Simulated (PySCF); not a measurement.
Gas-phase reaction: ZnH2 + Br2 ⇌ ZnBr2 + H2

Energies from PySCF, thermal terms from the rigid-rotor harmonic-oscillator model, ideal gas at 1 bar. † marks an energy on the PBE0/def2-TZVP geometry and frequencies. MP2 freezes the core. All species are closed-shell singlets. B3LYP is the form with VWN-RPA correlation. Br, Zn: all electrons, no relativistic terms. ZnH2: computed as isolated molecules; such fragments, hydroxides, amides, oligomers or adducts are transient or little studied in the gas. MP2 isn't extrapolated to the basis-set limit.

```
level               ΔH°(298 K), kJ
------------------  --------------
B3LYP/def2-TZVP†              -348
M06-2X/def2-TZVP†             -399
MP2/def2-SVP†                    …
PBE/def2-TZVP†                   …
PBE0/def2-SVP†                -373
LDA/def2-TZVP†                   …
ωB97M-V/def2-TZVP†            -361
ωB97X-V/def2-TZVP†               …
```

**Question.** Some entries are withheld; supply them.

**Answer.** 
- MP2/def2-SVP†, ΔH°(298 K), kJ: -413
- PBE/def2-TZVP†, ΔH°(298 K), kJ: -338
- LDA/def2-TZVP†, ΔH°(298 K), kJ: -339
- ωB97X-V/def2-TZVP†, ΔH°(298 K), kJ: -365
